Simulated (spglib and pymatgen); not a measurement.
## ScNiSn in P-62m

Space group P-62m (No. 189); a = b = 7.136 Å, c = 3.597 Å, α = β = 90.00°, γ = 120.00°

| atom | site | symmetry | x | y | z |
|---|---|---|---|---|---|
| Sc | 3f | m2m | 0.0000 | 0.3987 | 0.0000 |
| Ni | 1a | -62m | 0.0000 | 0.0000 | 0.0000 |
| Ni | 2d | -6.. | 0.3333 | 0.6667 | 0.5000 |
| Sn | 3g | m2m | 0.2679 | 0.2679 | 0.5000 |

Q: List all atoms of the conventional cell.

A: 9 atoms, in fractional coordinates:

```json
[
 {"atom": "Sc", "x": "0.0000", "y": "0.3987", "z": "0.0000"},
 {"atom": "Sc", "x": "0.3987", "y": "0.0000", "z": "0.0000"},
 {"atom": "Sc", "x": "0.6013", "y": "0.6013", "z": "0.0000"},
 {"atom": "Ni", "x": "0.0000", "y": "0.0000", "z": "0.0000"},
 {"atom": "Ni", "x": "0.3333", "y": "0.6667", "z": "0.5000"},
 {"atom": "Ni", "x": "0.6667", "y": "0.3333", "z": "0.5000"},
 {"atom": "Sn", "x": "0.0000", "y": "0.7321", "z": "0.5000"},
 {"atom": "Sn", "x": "0.2679", "y": "0.2679", "z": "0.5000"},
 {"atom": "Sn", "x": "0.7321", "y": "0.0000", "z": "0.5000"}
]
```

Coordinates from mp-1078355 of the Materials Project (computed, not measured). Analysis: spglib and pymatgen, 0.01 Å.
